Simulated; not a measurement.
HAlF, SMILES `[F][AlH-]` (lower singlet) (charge -1, multiplicity 1). This singlet lies 1.08 eV below the relaxed triplet at the level composite: frozen-core CCSD(T) with HF/aug-cc-pVQZ and the correlation energy extrapolated as X^-3 from aug-cc-pVTZ and aug-cc-pVQZ, plus CCSDT(Q) minus CCSD(T) in aug-cc-pVDZ // PBE0-D3(BJ)/def2-TZVPD.

Cartesian coordinates (Å):
SMILES: [F][AlH-]
```xyz
3

F      1.3223    -0.3098     0.0000
Al    -0.0448     0.7549     0.0000
H     -1.2775    -0.4451     0.0000
```
Charge -1, spin multiplicity 1.

Frozen-core energies in aug-cc-pVTZ from the program at a geometry from PBE0-D3(BJ)/def2-TZVPD; the HF reference has <S^2> = 0.00 (restricted, and unstable towards unrestricted orbitals) and the T1 diagnostic is 0.017.

```
level  energy (Ha)
-----  -----------
HF      -342.03514
MP2     -342.38831
CCSD    -342.40269
```

**Question.** Estimate the energies of CCSD(T), CCSDT and CCSDT(Q), and give each level's difference from CCSDT(Q).

**Answer.** 
| level | energy (Ha) | difference from CCSDT(Q) (mHa) |
|---|---|---|
| MP2 | -342.38831 | 27.24 |
| CCSD | -342.40269 | 12.85 |
| CCSD(T) | -342.41462 | 0.93 |
| CCSDT | -342.41509 | 0.46 |
| CCSDT(Q) | -342.41555 | 0.00 |
